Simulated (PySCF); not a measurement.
Gas-phase reaction: B2H6 + 6 F + 2 N ⇌ 2 BF3.NH3

Method: PySCF energies plus ideal-gas RRHO corrections (1 bar). † marks an energy on the PBE0/def2-TZVP geometry and frequencies; other levels use their own. 6-31G* has spherical d functions here. Open shells (unrestricted): F (multiplicity 2), N (multiplicity 4); the rest are closed-shell singlets. Spin-orbit splitting is ignored; it lowers the true energy and changes the entropy of F. Adducts (BF3.NH3) have no counterpoise correction, and HF, PBE, BLYP, B3LYP and PBE0 lack dispersion. BF3.NH3: computed as isolated molecules; such fragments, hydroxides, amides, oligomers or adducts are transient or little studied in the gas.

```csv
level,"ΔH°(298 K), kJ"
HF/6-31G*,-2673
PBE/def2-TZVP†,?
PBE0/def2-QZVP†,-3930
PBE0/def2-SVP†,?
PBE0/def2-TZVP,-3920
r2SCAN/def2-TZVP†,-3948
LDA/def2-TZVP†,?
ωB97M-V/def2-TZVP†,?
ωB97X-V/def2-TZVP†,-3954
```

### Question
What belongs in the gaps?

### Answer

- PBE/def2-TZVP†, ΔH°(298 K), kJ: -4088
- PBE0/def2-SVP†, ΔH°(298 K), kJ: -4005
- LDA/def2-TZVP†, ΔH°(298 K), kJ: -4745
- ωB97M-V/def2-TZVP†, ΔH°(298 K), kJ: -3977
